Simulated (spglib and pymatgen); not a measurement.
Space group Pnma (No. 62); a = 5.370 Å, b = 7.470 Å, c = 5.244 Å, α = β = γ = 90.00°

```csv
atom,site,symmetry,x,y,z
Yb,4c,.m.,0.0545,0.2500,0.9871
Mn,4b,-1,0.0000,0.0000,0.5000
O,8d,1,0.2049,0.5434,0.2026
O,4c,.m.,0.4801,0.2500,0.0841
```

**Question.** Generate every atomic position in the conventional cell.

**Answer.** 20 atoms, in fractional coordinates:

```
atom       x       y       z
----  ------  ------  ------
Yb    0.0545  0.2500  0.9871
Yb    0.4455  0.7500  0.4871
Yb    0.5545  0.2500  0.5129
Yb    0.9455  0.7500  0.0129
Mn    0.0000  0.0000  0.5000
Mn    0.0000  0.5000  0.5000
Mn    0.5000  0.0000  0.0000
Mn    0.5000  0.5000  0.0000
O     0.2049  0.5434  0.2026
O     0.2049  0.9566  0.2026
O     0.2951  0.0434  0.7026
O     0.2951  0.4566  0.7026
O     0.7049  0.5434  0.2974
O     0.7049  0.9566  0.2974
O     0.7951  0.0434  0.7974
O     0.7951  0.4566  0.7974
O     0.0199  0.7500  0.5841
O     0.4801  0.2500  0.0841
O     0.5199  0.7500  0.9159
O     0.9801  0.2500  0.4159
```

Coordinates from mp-22518 of the Materials Project (computed, not measured). (spglib and pymatgen; tolerance 0.01 Å.)
